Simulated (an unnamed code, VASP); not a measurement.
## HC2Cl (H-CC-Cl chair, 1 layer): VASP beside the unnamed code

Aim: how closely do two programs agree when they are given the same cell, functional and k mesh? Of the first pair: The structure shown is the start of the unnamed-code relaxation below; VASP solves that cell, so the two are compared at the walk's first step.

Calculated with the unnamed code; plane waves, with VASP 6.6.1 beside it; PBE.

## Step 1: Set-up

The cell holds 4 atoms: 1 Cl, 2 C and 1 H. Cell: a = 2.508 Å, b = 2.508 Å, c = 25.357 Å, α = 90.0°, β = 90.0°, γ = 120.0°. Vacuum lies along c.

## Step 2: unnamed code: relaxation, PBE

The unnamed code runs on its default PAW (the set named soft_2) files.

The two programs are compared at the cell with which this relaxation starts, whose forces are those of its first step.

File input.yaml:

```yaml
crystal:
  lattice:
    - [2.508, 0.0, 0.0]
    - [-1.254, 2.1719917127, 0.0]
    - [0.0, 0.0, 25.3566666667]
  atoms:
    - { symbol: Cl, position: [0.6666666667, 0.3333333333, 0.4338109636] }
    - { symbol: C, position: [0.6666666667, 0.3333333333, 0.504009465] }
    - { symbol: C, position: [0.3333333333, 0.6666666667, 0.5239910609] }
    - { symbol: H, position: [0.3333333333, 0.6666666667, 0.5661890364] }
kpoints:
  mp_grid: { grid: [12, 12, 1] }
hamiltonian:
  xc: pbe
scf:
  occupations: { method: fermi_dirac, width: 0.05 }
  convergence: { dr2_threshold: 1.0e-08 }
efield:
  axis: 3
  dipole_correction: true
  ramp_position: 0.97
  ramp_width: 0.04
relax:
  f_tol: 0.01
  cell: { fix: [c, alpha, beta] }
output:
  write_potential: true
  write_density: true
  volumetric_format: npy
```

On the command line:

```
$ dft run input.yaml --threads 4 --pin off --max-ram 8192MiB --backend cpu --events-out ev --progress --plain --runs-dir out
```

Numbers of over 12 decimals in the logs are rounded to 6 here.

Output:

```text
Warning: relax.cell: scf.convergence.dr2_threshold = 1e-8 eV is looser than the 4e-10 eV advised for a relaxation that steers and ends on the stress (1e-10 eV for each atom of the cell: 4). What an SCF threshold leaves in a stress goes as its square root, and in the free energy as the threshold itself, and one threshold admits the most on a small cell: [figures from the program's tests cut] Set scf.convergence.dr2_threshold to 4e-10 eV or tighter. The threshold is an SCF's pass mark: one that does not reach it within its budget of iterations ends unconverged, or closes short of it on a stop that the run arms, and scf.convergence.dr2_threshold's page says what that costs each kind of run
Engine: dft, aarch64-unknown-linux-gnu
Pseudopotentials: kind: paw
Pseudopotential: Cl, paw, valence charge 7, recommended cutoff 420 eV (normal), Cl.paw
Pseudopotential: C, paw, valence charge 4, recommended cutoff 420 eV (normal), C.paw
Pseudopotential: H, paw, valence charge 1, recommended cutoff 420 eV (normal), H.paw
Functional definition: PBE
  parameter kappa = 0.804
  parameter beta = 0.066725
  exchange = pbe_x(kappa = kappa, mu = beta*pi^2/3)
  correlation = pbe_c(beta = beta)
Crystal: 4 atoms, lattice volume = 138.127 Å³
Basis set: ecut = 420 eV, 2695 PW (Γ), exchange–correlation on 36×36×360 points (8 copies of the dense FFT grid, shifted against one another)
Bands: 12, of which v1, the nominal top of the filled ones, is band 8 counted from 1 (7 counted from 0)
Symmetry: 6 space group operations
Space group: P3m1 (ITA 156), of the structure as read, at distance tolerance 5.2e-5 Å
k-points: 19 of 144 (time reversal used)
Non-local potential: Cl, projectors of the file, l = 0: 2, l = 1: 2, l = 2: 2
Non-local potential: C, projectors of the file, l = 0: 2, l = 1: 2, l = 2: 1
Non-local potential: H, projectors of the file, l = 0: 2, l = 1: 1
PAW form: soft (Blöchl's): semilocal exchange-correlation on the pseudo side does not see the compensation charge
PAW one-centre angular grid: Cl, 110 points (default); XC on 64 Gauss nodes
PAW one-centre angular grid: C, 110 points (default); XC on 64 Gauss nodes
PAW one-centre angular grid: H, 110 points (default); XC on 64 Gauss nodes
Initial density: superposition of atomic densities (neutral atoms: chi_scale 0, normalization atom), corrected by the library's trained network
Initial wavefunctions: pseudopotential atomic-orbital guess
Functional: x = pbe(κ = 0.804, μ = 0.219515), c = pbe(β = 0.066725)
SCF iter   1: F=—  HF=-1594.598037 eV  |F-HF|=—  |Δ(HF+E_count)|=         —  Δρ=1.12e-2  dr2=4.65e-1  ethr=1.77e-3  p=0.082 e·Å  D=1.07e-1 V/Å  ΔV_dip=-2.72 eV  dr2_dipole=1.24e-1  V_vac-E_F(+/−)=0.90/3.62 eV  ⟨swp⟩=8.7  Hψ=1907  notcnv=0
efield: sawtooth ramp at fractional position 0.9700 (set: `efield.ramp_position`, or a place that a band, a saddle search or an elastic batch's reference lends), width 0.0400; the density the first Hamiltonian is built on has a dipole p = 0.082 e·Å; the dipole correction subtracts the counter field D = 1.07e-1 V/Å, which shifts the + side's vacuum level by -2.72 eV against the − side's; the planar-averaged density in the ramp window peaks in size at 3.8e-6 e/Å³
preconditioner: auto → LDOS  [insulator: Δε(μ)=0.188 eV  Ē_g=13.833 eV  σ=0.050 eV  W_gap=0.60  n_scr=14 (ndim 8)  ℏωp=12.6 eV  f_vac=0.728  D(μ)=1.10/eV (n_scr^D=8)  ε∞_Penn≈1.8  β→1.0]
SCF iter   2: F=—  HF=-1594.495331 eV  |F-HF|=—  |Δ(HF+E_count)|=   1.03e-1  Δρ=5.45e-3  dr2=9.63e-2  ethr=1.77e-3  p=0.040 e·Å  D=5.30e-2 V/Å  ΔV_dip=-1.34 eV  dr2_dipole=2.00e-3  V_vac-E_F(+/−)=1.40/2.74 eV  ⟨swp⟩=2.6  Hψ=573  notcnv=0
SCF iter   3: F=—  HF=-1594.488813 eV  |F-HF|=—  |Δ(HF+E_count)|=   6.52e-3  Δρ=3.77e-3  dr2=7.56e-2  ethr=6.02e-4  p=0.038 e·Å  D=5.04e-2 V/Å  ΔV_dip=-1.28 eV  dr2_dipole=2.28e-2  V_vac-E_F(+/−)=1.63/2.91 eV  ⟨swp⟩=3.3  Hψ=476  notcnv=0
SCF iter   4: F=—  HF=-1594.477298 eV  |F-HF|=—  |Δ(HF+E_count)|=   1.15e-2  Δρ=9.42e-4  dr2=1.98e-2  ethr=4.72e-4  p=0.027 e·Å  D=3.51e-2 V/Å  ΔV_dip=-0.89 eV  dr2_dipole=6.00e-3  V_vac-E_F(+/−)=1.79/2.68 eV  ⟨swp⟩=3.3  Hψ=499  notcnv=0
SCF iter   5: F=—  HF=-1594.476042 eV  |F-HF|=—  |Δ(HF+E_count)|=   1.26e-3  Δρ=6.60e-4  dr2=4.99e-3  ethr=1.23e-4  p=0.017 e·Å  D=2.22e-2 V/Å  ΔV_dip=-0.56 eV  dr2_dipole=1.35e-3  V_vac-E_F(+/−)=2.03/2.59 eV  ⟨swp⟩=2.7  Hψ=344  notcnv=0
SCF iter   6: F=—  HF=-1594.475656 eV  |F-HF|=—  |Δ(HF+E_count)|=   3.86e-4  Δρ=3.10e-4  dr2=4.24e-4  ethr=3.12e-5  p=0.010 e·Å  D=1.32e-2 V/Å  ΔV_dip=-0.33 eV  dr2_dipole=3.82e-5  V_vac-E_F(+/−)=2.25/2.58 eV  ⟨swp⟩=2.3  Hψ=316  notcnv=0
[...]
relax step  13: F+E_penalty+E_count = -1595.49561013 eV  Δ(F+E_penalty+E_count) = +6.389e-5 eV  max|allowed force component| = 8.821e-5 eV/Å  Δτ_max = 0.0002 Å  P = -0.000 GPa  Ω = 167.268 Å³  energy of the carried Pulay correction = -9.100e-5 eV  fix = [c, alpha, beta]  reactions: c -0.000 GPa  (6 SCF iters, accepted)
iter 1 solved again at ethr=2.17e-6 eV; its pass at ethr=3.10e-3 eV (dr2=3.47e-4 eV) is discarded
[...]
eigensolver tolerance schedule: the retry pair's looser diagonalisation over-reported the residual by 14646.34 of it (diagonalisation noise at an unbounded share of the residual, at the tolerance the schedule requests for it); recorded, not acted on — ethr = c·dr2/N_el stays at c = 1.0e-1
preconditioner: auto → none  [insulator: Δε(μ)=0.510 eV  Ē_g=12.858 eV  σ=0.050 eV  W_gap=0.99  n_scr=14 (ndim 8)  ℏωp=11.5 eV  f_vac=0.748  D(μ)=0.01/eV (n_scr^D=0)  ε∞_Penn≈1.8]
SCF iter   2: F=—  HF=-1595.495661 eV  |F-HF|=—  |Δ(HF+E_count)|=   4.15e-5  Δρ=5.62e-6  dr2=1.95e-8  ethr=1.48e-10  p=0.076 e·Å  D=8.17e-2 V/Å  ΔV_dip=-2.07 eV  dr2_dipole=3.25e-9  V_vac-E_F(+/−)=1.18/3.25 eV  ⟨swp⟩=4.1  Hψ=627  notcnv=0
iter 3 met the thresholds in force, and the SCF goes on: an eigenvalue changes by 37.26 meV, over its tolerance of 3.16 meV (output.eigenvalues, Limitations)
SCF iter   3: F=-1595.495684 eV  HF=-1595.495667 eV  |F-HF|=1.74e-5  |Δ(HF+E_count)|=   5.84e-6  Δρ=4.48e-6  dr2=9.03e-9  ethr=6.25e-11  p=0.075 e·Å  D=8.17e-2 V/Å  ΔV_dip=-2.07 eV  dr2_dipole=1.25e-9  V_vac-E_F(+/−)=1.18/3.25 eV  ⟨swp⟩=10.3  Hψ=1882  notcnv=0
iter 4 met the thresholds in force, and the SCF goes on: an eigenvalue changes by 29.98 meV, over its tolerance of 3.16 meV (output.eigenvalues, Limitations)
SCF iter   4: F=-1595.495684 eV  HF=-1595.495672 eV  |F-HF|=1.18e-5  |Δ(HF+E_count)|=   5.63e-6  Δρ=3.13e-6  dr2=1.21e-9  ethr=5.64e-11  p=0.075 e·Å  D=8.17e-2 V/Å  ΔV_dip=-2.07 eV  dr2_dipole=8.80e-11  V_vac-E_F(+/−)=1.18/3.25 eV  ⟨swp⟩=8.9  Hψ=1743  notcnv=0
Mixer restart at iter 4: flushing history
SCF iter   5: F=-1595.495684 eV  HF=-1595.495684 eV  |F-HF|=4.15e-9  |Δ(HF+E_count)|=   1.19e-5  Δρ=8.65e-7  dr2=6.83e-9  ethr=7.58e-12  p=0.075 e·Å  D=8.17e-2 V/Å  ΔV_dip=-2.07 eV  dr2_dipole=4.57e-10  V_vac-E_F(+/−)=1.18/3.25 eV  ⟨swp⟩=9.3  Hψ=1870  notcnv=0
SCF 14 converged in 5 iterations: F = -1595.495684 eV  dr2 = 6.83e-9
relax step  14: F+E_penalty+E_count = -1595.49568432 eV  Δ(F+E_penalty+E_count) = -7.419e-5 eV  max|allowed force component| = 1.054e-4 eV/Å  Δτ_max = 0.0000 Å  P = +0.000 GPa  Ω = 167.268 Å³  fix = [c, alpha, beta]  reactions: c -0.001 GPa  stress off target by 5.07e-4 GPa on what of the cell is left free  SCF on the basis re-selected at this cell (its energy is not comparable with the rows above)  (5 SCF iters)
basis re-selected at this cell: Δ(F+E_penalty+E_count) = -7.419e-5 eV, ΔP = +0.000 GPa vs the last step (what re-selecting the basis moved, of the pressure what is left beyond the Pulay correction that the steps carried, after the strain that the cell walked since its last selection, with what the two solves' SCF thresholds leave and, on support functions, any second-order correction that the steps lacked; it is no m [...]
WARN: The input density's exchange-correlation potential varies sharply where the density is thin. Do not read a vacuum level from v_tot or v_xc, or from such a field of the output density. On a cell that repeats whose density bears no net charge and no dipole along the vacuum's axis use v_es (v_loc + v_h of the components); under efield.dipole_correction with no amplitude use v_es + v_field, which holds any external [...]
SCF converged after 5 iterations
an eigenvalue changed by more than its tolerance at an iteration that met the thresholds in force, so the SCF went on 2 times, its first undamped step at iteration 4: the last check found none over its tolerance
Free energy (F): -1595.495684 eV
Harris-Foulkes:  -1595.495684 eV  (|F-HF|=4.15e-9)
Internal energy: -1595.495578 eV  (E = F + TS)
E sigma→0 (E₀):  -1595.495631 eV
Entropy (-TS):   -0.000107 eV (-0.027 meV/atom)
Fermi energy:    0.236723 eV
Dipole field:    D = 0.081687 V/Å  (p = 0.075510 e·Å, saw-weighted, corrected)
Work function:   Φ+ = 1.1803 eV   Φ− = 3.2516 eV
Levels:          The Fermi level and band energies are counted from a zero that moves with the ramp; work functions are not
--- Per-component energies (eV) ---
  E_band       = -146.793898
  E_kinetic    = 353.006989
  E_local      = -10701.128512  (includes V_loc(G=0)·N_el)
  E_nonlocal   = 82.673882
  E_hartree    = 5190.102985
  E_xc         = -211.696801
  E_vxc        = -252.172723  (∫ρ·V_xc dr)
  E_paw        = -857.344820  (= ΣΔE_a)
  E_vpaw       = -9.642805  (= ΣTr[D̂ρ^β])
  E_aug_tail   = -0.001273  (compensation charges beyond the density's cutoff)
  E_efield     = 0.003084  (sawtooth field / dipole correction)
  E_vefield    = 0.260909  (∫n·V_field dr)
  E_ewald      = 4548.888887
  E_smearing   = -0.000107  (= −TS)
  E_closure    = 0.000000  (closes the sum)
  Σ components = -1595.495684   (vs F -1595.495684, Δ=0.00e0)
--- Forces (eV/Å), atoms counted from 1 ---
  atom   1  Cl    -0.00000000    -0.00000000    -0.00012176
  atom   2  C      0.00000000     0.00000000     0.00008238
  atom   3  C      0.00000000    -0.00000000     0.00004295
  atom   4  H      0.00000000     0.00000000    -0.00006915
  max |Σ_I F_I| component: 6.56e-5 eV/Å
--- Stress (GPa, compression-positive) ---
        0.000507       0.000000       0.000000
        0.000000       0.000507       0.000000
        0.000000       0.000000      -0.000646
  P = ⅓ Tr σ = 0.0001 GPa (0.001 kbar)
--- Band table (eV; the first three rows and the last of 19) ---
  k-point 0: bands = [... 4 lower, -4.2793, -4.2793, -0.0346, -0.0346, 0.4692, 1.6043, 2.0606, 2.8342]
  k-point 1: bands = [... 4 lower, -4.9676, -4.5190, -0.6446, -0.1462, 0.6340, 1.7821, 2.2054, 2.9718]
  k-point 2: bands = [... 4 lower, -5.9785, -5.0849, -2.0136, -0.4586, 1.1176, 2.2210, 2.4823, 3.2151]
  k-point 18: bands = [... 4 lower, -8.0321, -6.6576, -5.3605, -4.8070, 3.6124, 4.6762, 6.4583, 7.7733]
--- Relaxed structure (11 steps of the walk, 10 accepted, 3 SCFs on fresh bases) ---
  F+E_penalty+E_count = -1595.49568432 eV   max|allowed force component| = 1.054e-4 eV/Å   (the final SCF, on the basis selected at the relaxed cell)
  cell:  # Å, volume = 167.2680 Å³
    - [2.759910, 0.0, 0]
    - [-1.379955, 2.390153, 0]
    - [0, 0, 25.3566666667]
  atoms:
    - { symbol: Cl, position: [0.666667, 0.333333, 0.434681] }
    - { symbol: C, position: [0.666667, 0.333333, 0.504222] }
    - { symbol: C, position: [0.333333, 0.666667, 0.522753] }
    - { symbol: H, position: [0.333333, 0.666667, 0.566344] }
```

Wall time 14 s (4 threads of Arm Neoverse V2, shared host); peak memory 0.41 GiB.

The column dr2 measures how far the density is from self-consistency, as an energy; F and HF (Harris–Foulkes) agree once it is small.

## Step 3: VASP: single point, PBE, start cell, pair 1

The same cell, functional, mesh and smearing now go to VASP, with its own data sets.

Lines of VASP's logs that name or quote its potential files are left out.

File INCAR:

```
SYSTEM = HC2Cl
PREC = Accurate
ENCUT = 520
EDIFF = 1E-06
NELM = 120
ISMEAR = -1
SIGMA = 0.05
LREAL = .FALSE.
ALGO = Normal
GGA = PE
NBANDS = 14
LORBIT = 11
LWAVE = .FALSE.
LCHARG = .FALSE.
ISIF = 2
LDIPOL = .TRUE.
IDIPOL = 3
DIPOL = 0.5 0.5 0.507
LVHAR = .TRUE.
LASPH = .TRUE.
GGA_COMPAT = .FALSE.
EFERMI = MIDGAP
NELMDL = -8
```

File POSCAR:

```
HC2Cl
1.0
    2.5080000000      0.0000000000      0.0000000000
   -1.2540000000      2.1719920000      0.0000000000
    0.0000000000      0.0000000000     25.3566670000
Cl C H
1 2 1
Direct
    0.6666665899      0.3333331799      0.4338109579
    0.6666665899      0.3333331799      0.5040094583
    0.3333331799      0.6666663597      0.5239910671
    0.3333331799      0.6666663597      0.5661890421
```

File KPOINTS:

```
Automatic mesh
0
Gamma
12 12 1
0 0 0
```

PAW data sets: Cl, C and H (PBE family, release 64).

On the command line:

```
$ mpirun -np 1 vasp_std
```

Output:

```text
[banner, memory and clock lines left out]
running    1 mpi-ranks, on    1 nodes
 distrk:  each k-point on    1 cores,    1 groups
 distr:  one band on    1 cores,    1 groups

 POSCAR found type information on POSCAR ClC H
 POSCAR found :  3 types and       4 ions
 LDA part: xc-table for (Slater+PW92), standard interpolation
 POSCAR, INCAR and KPOINTS ok, starting setup
 FFT: planning ... GRIDC
 FFT: planning ... GRID_SOFT
 FFT: planning ... GRID
 WAVECAR not read
 entering main loop
       N       E                     dE             d eps       ncg     rms          rms(c)
DAV:   1     0.139752267999E+03    0.13975E+03   -0.61024E+03   532   0.871E+02
DAV:   2    -0.726890723802E+01   -0.14702E+03   -0.13048E+03   896   0.186E+02
DAV:   3    -0.219919216246E+02   -0.14723E+02   -0.14445E+02   712   0.747E+01
DAV:   4    -0.223666100767E+02   -0.37469E+00   -0.36356E+00   766   0.132E+01
DAV:   5    -0.223778103664E+02   -0.11200E-01   -0.11033E-01   746   0.192E+00
DAV:   6    -0.223781019527E+02   -0.29159E-03   -0.29144E-03   772   0.320E-01
DAV:   7    -0.223781101567E+02   -0.82040E-05   -0.82034E-05   742   0.451E-02
DAV:   8    -0.223781103661E+02   -0.20940E-06   -0.20932E-06   722   0.731E-03    0.183E+01
DAV:   9    -0.211960448592E+02    0.11821E+01   -0.93652E-01   710   0.102E+01    0.102E+01
DAV:  10    -0.209615366968E+02    0.23451E+00   -0.14769E+00   760   0.822E+00    0.256E+00
DAV:  11    -0.209393056095E+02    0.22231E-01   -0.10160E-01   744   0.346E+00    0.967E-01
DAV:  12    -0.209229889085E+02    0.16317E-01   -0.60409E-02   722   0.259E+00    0.315E-01
DAV:  13    -0.209223732799E+02    0.61563E-03   -0.14623E-02   770   0.892E-01    0.130E-01
DAV:  14    -0.209222037241E+02    0.16956E-03   -0.59817E-04   842   0.206E-01    0.772E-02
[...]
DAV:  19    -0.209221490497E+02   -0.36984E-04   -0.26119E-05   692   0.217E-02    0.428E-03
DAV:  20    -0.209221645424E+02   -0.15493E-04   -0.39056E-06   656   0.137E-02    0.291E-03
DAV:  21    -0.209221788933E+02   -0.14351E-04   -0.27391E-06   568   0.802E-03    0.272E-03
DAV:  22    -0.209221836375E+02   -0.47442E-05   -0.35780E-07   622   0.439E-03    0.218E-03
DAV:  23    -0.209221936495E+02   -0.10012E-04   -0.10013E-06   560   0.332E-03    0.115E-03
DAV:  24    -0.209221964116E+02   -0.27621E-05   -0.20532E-07   586   0.153E-03    0.589E-04
DAV:  25    -0.209221982290E+02   -0.18174E-05   -0.13117E-07   522   0.124E-03    0.316E-04
DAV:  26    -0.209221985798E+02   -0.35073E-06   -0.29095E-08   536   0.826E-04
   1 F= -.20922199E+02 E0= -.20919032E+02  d E =-.633382E-02
```

(Part 1 of 2 ends here.)

[Lines on the potential files, build, host, timing and source positions are cut from VASP's logs without a mark.]

[Logs are printed without paths, hosts, clocks, repeated set-up lines and the standing remarks that a program may print on its own settings, such as how far it seeks lower states.]

[Hosts, paths, dates, database ids (printed as entryN), source tags and the programs' standing remarks are cut or masked in the printed files.]

[VASP runs that did not converge can be left out without a line of their own.]
